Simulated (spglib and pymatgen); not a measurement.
Simulated powder pattern, Co Kα, λ = 1.79026 Å (kinematic, ideal powder, no thermal factors, no anomalous dispersion; the 14 strongest lines at most, above 1 %, up to 2θ = 90°):

```json
[
 {"2θ (°)": "24.27", "I/Imax (%)": "13"},
 {"2θ (°)": "31.50", "I/Imax (%)": "16"},
 {"2θ (°)": "35.34", "I/Imax (%)": "27"},
 {"2θ (°)": "36.77", "I/Imax (%)": "79"},
 {"2θ (°)": "37.45", "I/Imax (%)": "38"},
 {"2θ (°)": "40.16", "I/Imax (%)": "100"},
 {"2θ (°)": "49.18", "I/Imax (%)": "11"},
 {"2θ (°)": "52.43", "I/Imax (%)": "46"},
 {"2θ (°)": "58.60", "I/Imax (%)": "15"},
 {"2θ (°)": "67.11", "I/Imax (%)": "14"},
 {"2θ (°)": "68.97", "I/Imax (%)": "20"},
 {"2θ (°)": "69.39", "I/Imax (%)": "19"},
 {"2θ (°)": "71.65", "I/Imax (%)": "16"},
 {"2θ (°)": "74.75", "I/Imax (%)": "14"}
]
```

Task: Which structure gives this pattern?
(A) Ag2PdO2, Immm (No. 71), a = 3.0573 Å, b = 4.5961 Å, c = 10.2113 Å, α = β = γ = 90.00°
(B) Nd2Pd2O5, P4₂/m (No. 84), a = b = 6.5945 Å, c = 5.5773 Å, α = β = γ = 90.00°
(C) P2Pd2O7, C2/c (No. 15), a = 13.1840 Å, b = 5.2842 Å, c = 8.0286 Å, α = γ = 90.00°, β = 97.64°
(D) Nd6Zn4Pd13, Im-3m (No. 229), a = b = c = 9.7081 Å, α = β = γ = 90.00°

Result: B, Nd2Pd2O5, P4₂/m (No. 84), a = b = 6.5945 Å, c = 5.5773 Å, α = β = γ = 90.00°

Other candidates: Nd6Zn4Pd13, DFT-relaxed, Materials Project mp-1190606; Ag2PdO2, DFT-relaxed, Materials Project mp-5495; P2Pd2O7, DFT-relaxed, Materials Project mp-554320.

The structure is the DFT-relaxed one (GGA, GGA+U or r2SCAN) of Materials Project entry mp-1209848. (spglib and pymatgen; tolerance 0.01 Å.)
